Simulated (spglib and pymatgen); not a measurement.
```cif
data_Cu16O56V16
_chemical_formula_sum 'V16 Cu16 O56'
_space_group_name_H-M_alt 'Fdd2'
_space_group_IT_number 43
_space_group_name_Hall 'F 2 -2d'
_cell_length_a 8.67969
_cell_length_b 20.40732
_cell_length_c 6.37726
_cell_angle_alpha 90.000
_cell_angle_beta 90.000
_cell_angle_gamma 90.000
loop_
_atom_site_label
_atom_site_type_symbol
_atom_site_symmetry_multiplicity
_atom_site_Wyckoff_symbol
_atom_site_fract_x
_atom_site_fract_y
_atom_site_fract_z
_atom_site_occupancy
V1 V 16 b 0.09731 0.19971 0.51482 1
Cu1 Cu 16 b 0.37625 0.08702 0.24616 1
O1 O 8 a 0.00000 0.00000 0.35201 1
O2 O 16 b 0.15477 0.16091 0.29129 1
O3 O 16 b 0.05834 0.14259 0.71530 1
O4 O 16 b 0.19726 0.00091 0.72394 1
```

How many optical modes are there at Γ, of which symmetry, and which show in IR and Raman spectra?

Point group mm2, 22 atoms in the primitive cell, 66 modes. Γ = 16A1 + 16A2 + 17B1 + 17B2. Acoustic: A1 + B1 + B2. IR active: 15A1 + 16B1 + 16B2. Raman active: 15A1 + 16A2 + 16B1 + 16B2. Silent: none. (Labels as in phonopy's character tables, standard setting.)…

Structure: Materials Project mp-505508, relaxed with DFT. Analysis: spglib and pymatgen, 0.01 Å.
